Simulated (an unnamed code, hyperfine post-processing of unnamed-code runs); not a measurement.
# A contact shift by hand: 31P in LiFeP3O9

A spin-polarised calculation (DFT, PBEsol+U, plane-wave PAW, default files (PAW set soft_2), collinear spin, scalar-relativistic; the unnamed code) with all Fe moments parallel (S = 2 each) puts a spin density ρ↑ − ρ↓ of 0.3629 e/Å³, counted along the moments, at one P nucleus (3 Fe through links of 121 to 127° (2) and 160° (1)). Take g = 2, spin-only moments and Θ = 0 K (a pure Curie law); γ/2π of 31P is 17.2515 MHz/T.

**Task.** Find the contact field, the hyperfine constant and the contact shift at 320 K and 290 K, supposing that the crystal is a paramagnet with these local moments at both.

1. A spin density ρ_s carries a moment density μB ρ_s, and the contact field is B_c = (2μ₀/3) μB ρ_s. For 1 e/Å³ that is 7.769 T, so B_c = 2.819 T.

2. With H = A S·I summed over the ions, A = γB_c/(2πS) = 17.2515 × 2.819 / 2 = 24.3 MHz.

3. In a field B0 the paramagnet reaches only a fraction of saturation, M/M_sat = g μB (S + 1) B0 / [3 k_B (T − Θ)]. At 320 K this is 4.1982e-03 per tesla, or 3.95 % at 9.4 T.

4. The shift is that fraction of B_c over B0, so B0 drops out: δ = 2.819 × 4.1982e-03 × 10⁶ = 11800 ppm at 320 K.

5. At 290 K it scales by (320 − Θ)/(290 − Θ) = 1.103, to 13100 ppm.

6. The sign says that the spin at the nucleus is parallel to the Fe moments, as where half-filled orbitals delocalise onto the site. Over this level and the 2 others of the session's ladder with the same moment and an open gap (any hybrids aside), the field runs from 2.62 to 3.14 T. Orbital and pseudocontact parts are not included.

Measured cost of this study's runs, whether or not they are used above (unnamed code, LiFeP3O9, 28 atoms, k-mesh 3×3×3), all on 4 threads of Arm Neoverse V1, shared host:

| run | level | cutoff | runs | wall time |
| --- | --- | --- | --- | --- |
| relaxation of atoms and fields at the nuclei | PBEsol+U, spin-polarised | 420 eV | 1 | 4.8 min |
| SCF and fields at the nuclei | PBEsol+U, spin-polarised | 420 eV | 3 | 78 s to 2.4 min each |
| SCF and fields at the nuclei | r2SCAN+U, spin-polarised | 500 eV | 1 | 2.9 min |
| SCF and fields at the nuclei (altered settings) | RPBE+U, spin-polarised | 420 eV | 1 | 1.7 min |

[Hosts, paths, dates, database ids (printed as entryN), source tags and the programs' standing remarks are cut or masked in the printed files.]
